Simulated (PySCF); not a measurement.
Gas-phase reaction: AlCl3.NH3 + 2 AlCl + Cl ⇌ 3 AlHCl2 + N

Method: PySCF energies plus ideal-gas RRHO corrections (1 bar). † marks an energy on the PBE0/def2-TZVP geometry and frequencies. MP2 freezes the core. Open shells (unrestricted): Cl (multiplicity 2), N (multiplicity 4); the rest are closed-shell singlets. Spin-orbit splitting is ignored; it lowers the true energy and changes the entropy of Cl. Adducts (AlCl3.NH3) have no counterpoise correction, and HF, PBE, BLYP, B3LYP and PBE0 lack dispersion. AlHCl2: computed as isolated molecules; such fragments, hydroxides, amides, oligomers or adducts are transient or little studied in the gas. MP2 isn't extrapolated to the basis-set limit.

HF/def2-TZVP† gives ΔH°(298 K) = -41 kJ.

Q: What do r2SCAN/def2-TZVP†, BLYP/def2-TZVP†, MP2/def2-TZVPP† give?

A: r2SCAN/def2-TZVP†: 120 kJ; BLYP/def2-TZVP†: 195 kJ; MP2/def2-TZVPP†: 141 kJ. For scale, ΔH°(298 K) is -41 kJ at this level, 180 kJ at ωB97M-V/def2-TZVP†, and runs from -41 to 254 kJ over the 19 levels computed.
